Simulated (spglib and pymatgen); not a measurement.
## NaH4ClO2 in P2₁/c

Space group P2₁/c (No. 14); a = 6.462 Å, b = 10.185 Å, c = 6.604 Å, α = 90.00°, β = 114.80°, γ = 90.00°

```tsv
atom	site	symmetry	x	y	z
Na	4e	1	0.0277	0.8318	0.4546
H	4e	1	0.2240	0.0905	0.2785
H	4e	1	0.3627	0.2021	0.4355
H	4e	1	0.3814	0.4763	0.2486
H	4e	1	0.7467	0.0392	0.1182
Cl	4e	1	0.7050	0.3854	0.2909
O	4e	1	0.2082	0.1804	0.3271
O	4e	1	0.2311	0.5089	0.2320
```

Question: Decompose the zone-centre vibrations into irreducible representations and say which are IR or Raman active.

Answer: Point group 2/m, 32 atoms in the primitive cell, 96 modes. Γ = 24Ag + 24Bg + 24Au + 24Bu. Acoustic: Au + 2Bu. IR active: 23Au + 22Bu. Raman active: 24Ag + 24Bg. Silent: none. (Labels as in phonopy's character tables, standard setting.)

Structure: Materials Project mp-504600, relaxed with DFT. Worked out with spglib and pymatgen to 0.01 Å.
